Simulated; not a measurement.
An unreduced description of a crystal follows.

```
CELL_PARAMETERS angstrom
      2.82107     2.82107     5.64215
     -2.82107     0.00000     2.82107
      0.00000    -2.82107    -2.82107
ATOMIC_POSITIONS crystal
  Rh 0.45643 0.96526 0.52988
  Si 0.20643 0.21526 0.77988
  Si 0.70643 0.71526 0.27988
```

**Question.** Determine the space group and list the independent atoms.

**Answer.** Cubic, point group m-3m, Pearson symbol cF12; the primitive cell holds 3 atoms. Sites, in one of the equivalent choices of origin:

Space group Fm-3m (No. 225); a = 5.6421 Å, b = 5.6421 Å, c = 5.6421 Å, α = 90.00°, β = 90.00°, γ = 90.00°

```tsv
atom	site	symmetry	x	y	z
Rh	4a	m-3m	0.0000	0.0000	0.0000
Si	8c	-43m	0.2500	0.2500	0.2500
```

The structure was relaxed: r2SCAN, not spin-polarised, no dispersion term. This is a model phase: the elements were set into a structure type, and it need not exist. Analysis: spglib and pymatgen, 0.01 Å.
